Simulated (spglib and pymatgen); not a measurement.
```
TlCuPS3
1.0
    7.36068     0.00000     0.00000
    0.00000     9.16704     0.00000
   -6.98927     0.00000     8.36542
Tl Cu P S
4 4 4 12
Direct
  0.19960   0.48137   0.76277
  0.80040   0.51863   0.23723
  0.80040   0.98137   0.73723
  0.19960   0.01863   0.26277
  0.41463   0.16672   0.73749
  0.58537   0.83328   0.26251
  0.58537   0.66672   0.76251
  0.41463   0.33328   0.23749
  0.57124   0.39838   0.57483
  0.42876   0.60162   0.42517
  0.42876   0.89838   0.92517
  0.57124   0.10162   0.07483
  0.72113   0.28284   0.49853
  0.27887   0.71716   0.50147
  0.27887   0.78284   0.00147
  0.72113   0.21716   0.99853
  0.19449   0.97109   0.69654
  0.80551   0.02891   0.30346
  0.80551   0.47109   0.80346
  0.19449   0.52891   0.19654
  0.28137   0.28716   0.51759
  0.71863   0.71284   0.48241
  0.71863   0.78716   0.98241
  0.28137   0.21284   0.01759
```

Question: Compute the reciprocal basis b1, b2, b3 (a_i·b_j = 2π δ_ij).

Answer: rows in 1/Å:
```
0.8536  0.0000  0.7132
0.0000  0.6854  0.0000
0.0000  0.0000  0.7511
```

Zone volume 0.4394 Å⁻³.

Question: Reduce the Γ-centred 4×3×3 Monkhorst–Pack mesh by symmetry and time reversal: how many points are left?

Answer: 14 of 36.

Structure: Materials Project mp-1190539, relaxed with DFT. By spglib and pymatgen, symprec 0.01 Å.
